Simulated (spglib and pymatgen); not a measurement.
**Cs2Ni3S4: a form to analyse**

```
Cs2Ni3S4
1.0
    0.00000     5.06689     7.34620
    2.98753     0.00000     7.34620
    2.98753     5.06689     0.00000
Cs Ni S
2 3 4
Direct
  0.66115   0.66115   0.33885
  0.33885   0.33885   0.66115
  0.00000   0.00000   0.00000
  0.00000   0.00000   0.50000
  0.50000   0.50000   0.00000
  0.07134   0.73590   0.26410
  0.92866   0.26410   0.73590
  0.73590   0.07134   0.92866
  0.26410   0.92866   0.07134
```

Question: Give the reciprocal lattice vectors (with 2π) and the volume of the Brillouin zone.

Answer: rows in 1/Å:
```
-1.0516   0.6200   0.4276
 1.0516  -0.6200   0.4276
 1.0516   0.6200  -0.4276
```

Zone volume 1.115 Å⁻³.

Question: How many irreducible k-points remain of a Γ-centred 6×6×6 mesh, with time reversal?

Answer: 46 of 216.

The structure is the DFT-relaxed one (GGA, GGA+U or r2SCAN) of Materials Project entry mp-1080141. By spglib and pymatgen, symprec 0.01 Å.
